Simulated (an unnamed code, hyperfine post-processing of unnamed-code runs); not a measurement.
# Hyperfine shifts in Li2CoSnP2O8 from spin-polarised DFT, part 2 of 2

Aim: the shifts that the unpaired electrons of Co give to the NMR lines of 7Li, 31P and 119Sn in Li2CoSnP2O8 at 298 K.

DFT, PBEsol+U, plane-wave PAW, default files, collinear spin, scalar-relativistic.

So far. Step 2 (The ferromagnetic state): Spin density in the ac plane at fractional y = 0.250, with atoms of Sn and Co and P and O within 0.2 Å of it.

### Step 4. Cost against result

Spin transfer to the ligands hangs on how far the functional delocalises the open shell, so other levels show how much the fields depend on it.

Contact fields (T) with all moments parallel; times on 4 threads of Arm Neoverse V1, shared host.

```
            level  moment (μB)  time   Li(1)    Li(2)     P(1)   P(2)       Sn    O(1)
PBEsol +U Co 5 eV         6.00  92 s  0.0168  0.00116   0.0184   1.13  -0.0470  0.0297
 LDA +U Co 3.3 eV         6.00  67 s  0.0144  0.00120  -0.0718   1.00     1.56  0.0250
           PBEsol         6.00  58 s  0.0196  0.00182  -0.0725  0.874     5.08  0.0548
```

### Step 5. Scaling to the paramagnet

The shift is δ = B · g μB (S + 1) / (3 k_B (T − Θ)) with g = 2; at 298 K and Θ = 0 K one tesla gives 3757 ppm. The anisotropy is a sum over point dipoles on the Co ions, scaled alike; on atoms bound to Co, spin in their own p shell adds an anisotropy that this leaves out.

```
 site  nucleus  δ_iso (ppm)  with the calculated Θ  reduced anisotropy (ppm)  asymmetry
Li(1)      7Li           63                     60                      -654       0.40
Li(2)      7Li          4.4                    4.1                       582       0.03
 P(1)      31P           69                     65                       915       0.28
 P(2)      31P         4240                   4010                       651       0.96
   Sn    119Sn         -177                   -167                      -291       0.84
 O(1)      17O          112                    105                       554       0.00
 O(2)      17O          343                    325                       484       0.74
 O(3)      17O         7500                   7090                      1910       0.04
 O(4)      17O        11000                  10400                      2420       0.16
 O(5)      17O          133                    126                       492       0.25
 O(6)      17O        12000                  11300                      2110       0.01
```

The reduced anisotropy is δ_zz − δ_iso, with zz the principal value farthest from δ_iso. The Weiss constant adds its own doubt: exchange couplings from semilocal functionals with a U can miss even their sign, and a Θ lower by 100 K would lower every shift by 25 %.

7Li MAS at 11.7 T (193.6 MHz), 20 kHz, 298 K; contact and dipolar shift alone, no orbital or quadrupolar part; lines under 1.5 % of the strongest are left out. Lines of the NMR spectrum (strongest = 100):

```
position (ppm)         label  intensity
        -660.0      Li(1) -7        3.4
        -556.7      Li(1) -6        9.2
        -453.4      Li(1) -5         20
        -408.8      Li(2) -4        6.5
        -350.1      Li(1) -4         30
        -305.5      Li(2) -3         37
        -246.9      Li(1) -3         30
        -202.2      Li(2) -2        100
        -143.6      Li(1) -2         24
         -98.9      Li(2) -1         71
         -40.3      Li(1) -1         29
           4.4  Li(2) centre         42
          63.0  Li(1) centre         40
         107.7      Li(2) +1         13
         166.3      Li(1) +1         52
         210.9      Li(2) +2         43
         269.6      Li(1) +2         77
         314.2      Li(2) +3         30
         372.9      Li(1) +3         50
         417.5      Li(2) +4         29
         476.2      Li(1) +4         20
         520.8      Li(2) +5         13
         579.5      Li(1) +5        6.2
         624.1      Li(2) +6        5.2
```

31P MAS at 11.7 T (201.8 MHz), 20 kHz, 298 K; contact and dipolar shift alone, no orbital or quadrupolar part; the isotropic lines and the strongest sidebands, 30 of 35 lines. NMR lines, with heights relative to the strongest:

```
position (ppm)        label  intensity
        -525.3      P(1) -6         17
        -426.2      P(1) -5         46
        -327.1      P(1) -4         92
        -228.0      P(1) -3        100
        -129.0      P(1) -2         74
         -29.9      P(1) -1         48
          69.2  P(1) centre         40
         168.3      P(1) +1         36
         267.4      P(1) +2         44
         366.5      P(1) +3         34
         465.6      P(1) +4         26
         564.7      P(1) +5         31
         663.7      P(1) +6         37
         762.8      P(1) +7         32
         861.9      P(1) +8         20
         961.0      P(1) +9         10
        3649.3      P(2) -6         19
        3748.4      P(2) -5         39
        3847.5      P(2) -4         60
        3946.5      P(2) -3         50
        4045.6      P(2) -2         52
        4144.7      P(2) -1         78
        4243.8  P(2) centre         90
        4342.9      P(2) +1         76
        4442.0      P(2) +2         46
        4541.1      P(2) +3         49
        4640.2      P(2) +4         59
        4739.2      P(2) +5         40
        4838.3      P(2) +6         21
        4937.4      P(2) +7        7.8
```

### Step 6. Results

| Quantity | Value |
| --- | --- |
| spin of Co | 1.50 |
| Weiss constant, mean field (rough, not used) | -17 K |
| 7Li contact shift at 298 K, Θ = 0 K | 63, 4.4 ppm |
| 31P contact shift at 298 K, Θ = 0 K | 69, 4240 ppm |
| 119Sn contact shift at 298 K, Θ = 0 K | -177 ppm |
| 17O contact shift at 298 K, Θ = 0 K | 112, 343, 7500, 11000, 133, 12000 ppm |

At 298 K the Co moments shift 7Li on Li(1) by 63 ppm, 7Li on Li(2) by 4.4 ppm, 31P on P(1) by 69 ppm, 31P on P(2) by 4240 ppm, 119Sn on Sn by -177 ppm and 17O on O(1) by 112 ppm, scaled with a pure Curie law. No measured Weiss constant is at hand, and the one from single flips is too rough to scale with, so the shifts are given for a pure Curie law; each 30 K of Θ would move them by about 10 %. The calculated Θ of -17 K would multiply them by 0.95. Over the levels shown that keep the moment, the field at Li(1) runs from 0.0144 T (LDA +U Co 3.3 eV) to 0.0196 T (PBEsol); among the sites in the table it changes sign at P(1) and Sn. On P(1) and Sn the levels differ even in sign, so neither size nor sign of that shift is settled. 1 further run of this session (trial settings, or flips that did not finish) is not shown. All this holds only well above the ordering temperature and the strongest exchange, neither of which is computed. The orbital (chemical) shift and the pseudocontact shift from g anisotropy are not included. The moment is taken as spin only; Co in this state can carry an orbital part, which raises the real effective moment. For anions bound to the magnetic ion the point-dipole anisotropy lacks the spin in their own p orbitals, and their lines are broad and relax fast. On O(1), O(2) and O(5) total and valence fields differ by over a quarter of the total (by up to 1.5 times the total); that core part hangs on the functional and on the program's treatment of the cores, and where it exceeds the total neither size nor sign of the shift is settled. The dipole sum is for a spherical crystallite; bulk susceptibility, which broadens real lines, and quadrupolar couplings are left out.

[Logs are printed without paths, hosts, clocks, repeated set-up lines and the standing remarks that a program may print on its own settings, such as how far it seeks lower states.]

[Hosts, paths, dates, database ids (printed as entryN), source tags and the programs' standing remarks are cut or masked in the printed files.]
